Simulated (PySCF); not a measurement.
Gas-phase reaction: 2 GaH₃ + GaCl₃ = 3 GaCl + 6 H

Computed with PySCF and rigid-rotor harmonic-oscillator thermochemistry at 1 bar. † marks an energy on the PBE0/def2-TZVP geometry and frequencies; other levels use their own. 6-31G* has spherical d functions here. Open shells (unrestricted): H (multiplicity 2); the rest are closed-shell singlets. Ga: all electrons, no relativistic terms. GaH₃: computed as isolated molecules; such fragments, hydroxides, amides, oligomers or adducts are transient or little studied in the gas.

ωB97M-V/def2-TZVP† gives ΔH°(298 K) = 1254 kJ.

Task: What do PBE0/def2-SVP†, HF/6-31G*, ωB97X-V/def2-TZVP† give?

Result: PBE0/def2-SVP†: 1222 kJ; HF/6-31G*: 947 kJ; ωB97X-V/def2-TZVP†: 1294 kJ. For scale, ΔH°(298 K) is 1254 kJ at this level, 1294 kJ at ωB97X-V/def2-TZVP†, and runs from 947 to 1382 kJ over the 20 levels computed.
